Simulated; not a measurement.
Gas-phase reaction (SMILES): COB(F)F [difluoro(methoxy)borane] → [CH2]OB(F)F + H atom; the C-H bond at the site shown breaks (other sites are not compared here).

Geometries: B3LYP-D3(BJ)/def2-TZVP minima from the program, one conformer each, not searched for the lowest. Correlated levels leave the core frozen unless marked. Open shells are spin-unrestricted. Spin-orbit coupling is left out. Non-relativistic. Basis-set limits of correlation are two-point, X^-3; Hartree-Fock from the larger set. [CCSD(T)-MP2]/basis is that difference in the basis named. Thermal terms are rigid-rotor harmonic-oscillator values from B3LYP-D3(BJ) frequencies at 298.15 K and 1 atm. 1 Eh = 627.5095 kcal/mol. Atoms have translation alone. Electronic entropy comes from spin alone.

```json
[
 {"species": "COB(F)F", "E, RI-MP2/CBS(cc-pVTZ,cc-pVQZ)+[CCSD(T)-MP2]/cc-pVTZ (Eh)": "-339.57018", "E, PBE0-D4/def2-TZVPD (unnamed code + dftd4) (Eh)": "-339.63592", "H - E (Eh)": "0.05906", "G - E (Eh)": "0.02296"},
 {"species": "[CH2]OB(F)F", "E, RI-MP2/CBS(cc-pVTZ,cc-pVQZ)+[CCSD(T)-MP2]/cc-pVTZ (Eh)": "-338.89905", "E, PBE0-D4/def2-TZVPD (unnamed code + dftd4) (Eh)": "-338.97220", "H - E (Eh)": "0.04434", "G - E (Eh)": "0.00789"},
 {"species": "H atom", "E, RI-MP2/CBS(cc-pVTZ,cc-pVQZ)+[CCSD(T)-MP2]/cc-pVTZ (Eh)": "-0.49995", "E, PBE0-D4/def2-TZVPD (unnamed code + dftd4) (Eh)": "-0.50104", "H - E (Eh)": "0.00236", "G - E (Eh)": "-0.01065"}
]
```

Question: Work out ΔE and ΔH, ΔG, ΔS and the equilibrium constant at 298.15 K at the first level, then ΔH at the second.

Answer: 
1. ΔE = [(-338.89905) + (-0.49995)] - [(-339.57018)] = 0.17118 Eh = 107.4 kcal/mol at RI-MP2/CBS(cc-pVTZ,cc-pVQZ)+[CCSD(T)-MP2]/cc-pVTZ.
2. The terms H - E add up to -0.01236 Eh, so ΔH = (0.17118 + (-0.01236))×627.5095 = 99.7 kcal/mol.
3. The terms G - E add up to -0.02572 Eh, so ΔG = 91.3 kcal/mol, and ΔS = (-0.01236 - (-0.02572))×627509.5/298.15 = 28.1 cal/(mol K).
4. log10 K = -ΔG/(RT ln 10) = -66.9, with RT ln 10 = 1.3642 kcal/mol.
5. With ΔH and ΔS taken as constant, ΔG changes sign near ΔH/ΔS = 3550 K, a rough figure that leaves out heat capacities.
6. At PBE0-D4/def2-TZVPD the same steps give ΔE = 102.1 and ΔH = 94.3 kcal/mol, a shift of -5.4 from the first level.
7. These values are not checked against measurement here, since the tables used lack a sound gas-phase enthalpy of formation for at least one species.
